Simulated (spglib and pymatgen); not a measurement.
Simulated powder pattern, Co Kα, λ = 1.79026 Å (kinematic, ideal powder, no thermal factors, no anomalous dispersion; the 14 strongest lines at most, above 1 %, up to 2θ = 90°):

| 2θ (°) | I/Imax (%) |
|---|---|
| 15.99 | 56 |
| 19.87 | 82 |
| 21.50 | 87 |
| 25.61 | 37 |
| 28.79 | 35 |
| 29.44 | 64 |
| 35.23 | 100 |
| 35.49 | 63 |
| 41.00 | 70 |
| 46.20 | 33 |
| 46.91 | 28 |
| 53.17 | 43 |
| 54.83 | 52 |
| 59.50 | 27 |

**Question.** Which structure gives this pattern?
A. NaPr(SeO4)2, P-1 (No. 2), a = 6.7138 Å, b = 7.2429 Å, c = 7.4779 Å, α = 80.82°, β = 83.05°, γ = 89.78°
B. NaPr(CO3)2, Pmc2₁ (No. 26), a = 5.1876 Å, b = 6.4341 Å, c = 7.2015 Å, α = β = γ = 90.00°
C. NaPr2RuO6, P2₁/c (No. 14), a = 5.5839 Å, b = 6.0023 Å, c = 9.7223 Å, α = γ = 90.00°, β = 124.21°

**Answer.** B, NaPr(CO3)2, Pmc2₁ (No. 26), a = 5.1876 Å, b = 6.4341 Å, c = 7.2015 Å, α = β = γ = 90.00°

Other candidates: NaPr2RuO6, DFT-relaxed, Materials Project mp-542512; NaPr(SeO4)2, DFT-relaxed, Materials Project mp-560898.

Structure: Materials Project mp-1210097, relaxed with DFT. Worked out with spglib and pymatgen to 0.01 Å.
